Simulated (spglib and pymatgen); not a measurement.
Mg6Ni16As7 in Fm-3m

```cif
data_As28Mg24Ni64
_chemical_formula_sum 'Mg24 Ni64 As28'
_space_group_name_H-M_alt 'Fm-3m'
_space_group_IT_number 225
_space_group_name_Hall '-F 4 2 3'
_cell_length_a 11.42960
_cell_length_b 11.42960
_cell_length_c 11.42960
_cell_angle_alpha 90.000
_cell_angle_beta 90.000
_cell_angle_gamma 90.000
loop_
_atom_site_label
_atom_site_type_symbol
_atom_site_symmetry_multiplicity
_atom_site_Wyckoff_symbol
_atom_site_fract_x
_atom_site_fract_y
_atom_site_fract_z
_atom_site_occupancy
Mg1 Mg 24 e 0.00000 0.00000 0.29998 1
Ni1 Ni 32 f 0.33214 0.33214 0.33214 1
Ni2 Ni 32 f 0.11842 0.11842 0.11842 1
As1 As 4 a 0.00000 0.00000 0.00000 1
As2 As 24 d 0.00000 0.25000 0.25000 1
```

Task: Do the factor-group analysis of the Γ-point phonons.

Result: Point group m-3m, 29 atoms in the primitive cell, 87 modes. Γ = 3A1g + 3Eg + 3T1g + 5T2g + 3A2u + 3Eu + 10T1u + 5T2u. Acoustic: T1u. IR active: 9T1u. Raman active: 3A1g + 3Eg + 5T2g. Silent: 3T1g + 3A2u + 3Eu + 5T2u. (Labels as in phonopy's character tables, standard setting.)

The structure is the DFT-relaxed one (GGA, GGA+U or r2SCAN) of Materials Project entry mp-21587. (spglib and pymatgen; tolerance 0.01 Å.)
